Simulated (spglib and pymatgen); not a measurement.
Simulated powder pattern, Co Kα, λ = 1.79026 Å (kinematic, ideal powder, no thermal factors, no anomalous dispersion; the 14 strongest lines at most, above 1 %, up to 2θ = 90°):

```
2θ (°)  I/Imax (%)
------  ----------
9.78           100
19.64          7.4
29.64          3.8
40.48           42
46.54           25
49.74           11
50.83          4.4
51.04           10
52.10          4.1
54.12          9.3
62.92          8.4
74.04          7.4
86.96          5.5
88.96          5.3
```

To which candidate does the pattern belong?
(A) HfReSi, P-62m (No. 189), a = b = 6.9668 Å, c = 3.4051 Å, α = β = 90.00°, γ = 120.00°
(B) La(ReSi)2, Imma (No. 74), a = 4.1553 Å, b = 4.2565 Å, c = 20.9965 Å, α = β = γ = 90.00°
(C) LaCoSi3, I4mm (No. 107), a = b = 4.1645 Å, c = 9.6407 Å, α = β = γ = 90.00°
(D) ZrReSi, P-62m (No. 189), a = b = 6.9749 Å, c = 3.4246 Å, α = β = 90.00°, γ = 120.00°

B, La(ReSi)2, Imma (No. 74), a = 4.1553 Å, b = 4.2565 Å, c = 20.9965 Å, α = β = γ = 90.00°

Other candidates: LaCoSi3, DFT-relaxed, Materials Project mp-1068559; ZrReSi, DFT-relaxed, Materials Project mp-1079238; HfReSi, DFT-relaxed, Materials Project mp-1079831.

Coordinates from mp-612861 of the Materials Project (computed, not measured). Worked out with spglib and pymatgen to 0.01 Å.
